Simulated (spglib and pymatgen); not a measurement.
**ZrGeMo: one structure**

```
ZrGeMo
1.0
    7.07210     0.00000     0.00000
    0.00000     3.59591     0.00000
    0.00000     0.00000     8.35924
Zr Ge Mo
4 4 4
Direct
  0.54656   0.25000   0.16774
  0.45344   0.75000   0.83226
  0.95344   0.75000   0.66774
  0.04656   0.25000   0.33226
  0.75245   0.25000   0.86046
  0.24755   0.75000   0.13954
  0.74755   0.75000   0.36046
  0.25245   0.25000   0.63954
  0.62807   0.25000   0.56003
  0.37193   0.75000   0.43997
  0.87193   0.75000   0.06003
  0.12807   0.25000   0.93997
```

**Question.** Compute the reciprocal basis b1, b2, b3 (a_i·b_j = 2π δ_ij).

**Answer.** rows in 1/Å:
```
0.8884  0.0000  0.0000
0.0000  1.7473  0.0000
0.0000  0.0000  0.7516
```

Zone volume 1.167 Å⁻³.

**Question.** Reduce the Γ-centred 4×6×4 Monkhorst–Pack mesh by symmetry and time reversal: how many points are left?

**Answer.** 36 of 96.

Coordinates from mp-1102693 of the Materials Project (computed, not measured). Analysis: spglib and pymatgen, 0.01 Å.
